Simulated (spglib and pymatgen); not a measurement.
Input:

```yaml
crystal:
  lattice:
    - [4.39814, 0.00000, 0.00000]
    - [0.00000, 4.39814, 0.00000]
    - [0.00000, 0.00000, 10.20174]
  atoms:
    - { symbol: Nd, position: [0.00000, 0.50000, 0.76004] }
    - { symbol: Nd, position: [0.50000, 0.00000, 0.23996] }
    - { symbol: Ni, position: [0.00000, 0.50000, 0.37139] }
    - { symbol: Ni, position: [0.50000, 0.00000, 0.62861] }
    - { symbol: Ni, position: [0.00000, 0.00000, 0.00000] }
    - { symbol: Ni, position: [0.50000, 0.50000, 0.00000] }
    - { symbol: Sn, position: [0.50000, 0.00000, 0.87436] }
    - { symbol: Sn, position: [0.00000, 0.50000, 0.12564] }
    - { symbol: Sn, position: [0.00000, 0.00000, 0.50000] }
    - { symbol: Sn, position: [0.50000, 0.50000, 0.50000] }
```

**Question.** What is the symmetry of this crystal? Give space group, standard cell and sites.

**Answer.** Tetragonal, point group 4/mmm, Pearson symbol tP10; the primitive cell holds 10 atoms. Sites, in one of the equivalent choices of origin:

Space group P4/nmm, origin choice 1 (No. 129); a = b = 4.3981 Å, c = 10.2017 Å, α = β = γ = 90.00°

| atom | site | symmetry | x | y | z |
|---|---|---|---|---|---|
| Nd | 2c | 4mm | 0.5000 | 0.0000 | 0.2400 |
| Ni | 2c | 4mm | 0.0000 | 0.5000 | 0.3714 |
| Ni | 2a | -4m2 | 0.0000 | 0.0000 | 0.0000 |
| Sn | 2c | 4mm | 0.0000 | 0.5000 | 0.1256 |
| Sn | 2b | -4m2 | 0.5000 | 0.5000 | 0.5000 |

Coordinates from mp-20000 of the Materials Project (computed, not measured). By spglib and pymatgen, symprec 0.01 Å.
